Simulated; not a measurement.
Whose spectrum is this?

Method: PBE, independent particles, with spin-orbit coupling, line width 0.1 eV (Gaussian); metals get a typed carrier damping. The response is along the first axis of the cell.

E (eV), Im ε and a bar:
```
     0.00       0.00 
     0.25       0.00 
     0.50       0.00 
     0.75       0.00 
     1.00       0.00 
     1.25       0.00 
     1.50       0.00 
     1.75       0.00 
     2.00       0.00 
     2.25       0.00 
     2.50       0.00 
     2.75       0.00 
     3.00       0.00 
     3.25       0.00 
     3.50       0.00 
     3.75       0.00 
     4.00       0.00 
     4.25       0.00 
     4.50       0.00 
     4.75       0.00 
     5.00       0.00 
     5.25       0.00 
     5.50       0.00 
     5.75       0.00 
     6.00       0.00 
     6.25       0.12 ##
     6.50       0.28 #####
     6.75       0.36 ######
     7.00       0.41 #######
     7.25       0.46 #######
     7.50       0.49 ########
     7.75       0.53 #########
     8.00       0.56 #########
     8.25       0.64 ##########
     8.50       0.89 ###############
     8.75       1.04 #################
     9.00       1.15 ###################
     9.25       1.24 ####################
     9.50       1.39 #######################
     9.75       1.45 ########################
    10.00       1.64 ###########################
    10.25       1.80 #############################
    10.50       1.84 ##############################
    10.75       0.99 ################
    11.00       0.33 #####
    11.25       0.60 ##########
    11.50       1.27 #####################
    11.75       1.62 ##########################
    12.00       1.29 #####################
    12.25       0.63 ##########
    12.50       0.81 #############
    12.75       0.95 ################
    13.00       1.01 ################
    13.25       1.08 ##################
    13.50       1.39 #######################
    13.75       0.91 ###############
    14.00       0.83 ##############
    14.25       0.41 #######
    14.50       0.20 ###
    14.75       0.28 #####
    15.00       1.08 ##################
```

Q: All candidates were run at this level. Which one is shown?
A. KTaO3 (Pm-3m)
B. KF (Fm-3m)
C. RaF2 (Fm-3m)
D. KBr (Fm-3m)

A: B. KF (Fm-3m): least direct gap 6.16 eV, ε∞ = 2.11 along the first axis, strongest peak along the first axis at 10.40 eV. The others: KTaO3 (Pm-3m), least direct gap 2.63 eV, ε∞ = 5.47 along the first axis, strongest peak along the first axis at 6.14 eV; RaF2 (Fm-3m), least direct gap 6.13 eV, ε∞ = 2.61 along the first axis, strongest peak along the first axis at 13.16 eV; KBr (Fm-3m), least direct gap 4.27 eV, ε∞ = 2.83 along the first axis, strongest peak along the first axis at 7.08 eV.

Measured cost of this study's runs, whether or not they are used above, on shared hosts:

| run | level | formula | atoms | k-mesh | cutoff | dense mesh | hardware | wall time |
| --- | --- | --- | --- | --- | --- | --- | --- | --- |
| SCF and bands | PBE | KF | 2 | 7×7×7 | 420 eV | – | 2 threads of Intel Xeon Platinum 8488C (Sapphire Rapids) | 1.5 s |
| SCF and optical response | PBE, spin-orbit | KF | 2 | 7×7×7 | 420 eV | 10×10×10 | 2 threads of Intel Xeon Platinum 8488C (Sapphire Rapids) | 29 s |
| SCF and bands | PBE | KTaO3 | 5 | 6×6×6 | 420 eV | – | 2 threads of Arm Neoverse V2 | 2.4 s |
| SCF and optical response | PBE, spin-orbit | KTaO3 | 5 | 6×6×6 | 420 eV | 6×6×6 | 2 threads of Arm Neoverse V2 | 2.2 min |
| SCF and bands | PBE | RaF2 | 3 | 6×6×6 | 540 eV | – | 4 threads of Intel Xeon Platinum 8488C (Sapphire Rapids) | 2.5 s |
| SCF and optical response | PBE, spin-orbit | RaF2 | 3 | 6×6×6 | 540 eV | 8×8×8 | 4 threads of Intel Xeon Platinum 8488C (Sapphire Rapids) | 68 s |
| SCF and bands | PBE | KBr | 2 | 6×6×6 | 420 eV | – | 4 threads of Arm Neoverse N1 | 1.4 s |
| SCF and optical response | PBE, spin-orbit | KBr | 2 | 6×6×6 | 420 eV | 8×8×8 | 4 threads of Arm Neoverse N1 | 82 s |

[Logs are printed without paths, hosts, clocks, repeated set-up lines and the standing remarks that a program may print on its own settings, such as how far it seeks lower states.]
